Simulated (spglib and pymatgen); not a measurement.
## KFeCl₃ in Pnma

```cif
data_Cl12Fe4K4
_chemical_formula_sum 'K4 Fe4 Cl12'
_space_group_name_H-M_alt 'Pnma'
_space_group_IT_number 62
_space_group_name_Hall '-P 2ac 2n'
_cell_length_a 8.86235
_cell_length_b 3.89085
_cell_length_c 14.29641
_cell_angle_alpha 90.000
_cell_angle_beta 90.000
_cell_angle_gamma 90.000
loop_
_space_group_symop_operation_xyz
  'x, y, z'
  '-x, -y, -z'
  '-x+1/2, -y, z+1/2'
  'x+1/2, y, -z+1/2'
  'x+1/2, -y+1/2, -z+1/2'
  '-x+1/2, y+1/2, z+1/2'
  '-x, y+1/2, -z'
  'x, -y+1/2, z'
loop_
_atom_site_label
_atom_site_type_symbol
_atom_site_symmetry_multiplicity
_atom_site_Wyckoff_symbol
_atom_site_fract_x
_atom_site_fract_y
_atom_site_fract_z
_atom_site_occupancy
K1 K 4 c 0.05743 0.75000 0.32791 1
Fe1 Fe 4 c 0.16171 0.25000 0.05190 1
Cl1 Cl 4 c 0.02042 0.25000 0.90380 1
Cl2 Cl 4 c 0.18261 0.25000 0.49419 1
Cl3 Cl 4 c 0.26764 0.25000 0.20264 1
```

**Question.** Decompose the zone-centre vibrations into irreducible representations and say which are IR or Raman active.

**Answer.** Point group mmm, 20 atoms in the primitive cell, 60 modes. Γ = 10Ag + 5B1g + 10B2g + 5B3g + 5Au + 10B1u + 5B2u + 10B3u. Acoustic: B1u + B2u + B3u. IR active: 9B1u + 4B2u + 9B3u. Raman active: 10Ag + 5B1g + 10B2g + 5B3g. Silent: 5Au. (Labels as in phonopy's character tables, standard setting.)

Coordinates from mp-23538 of the Materials Project (computed, not measured). (spglib and pymatgen; tolerance 0.01 Å.)
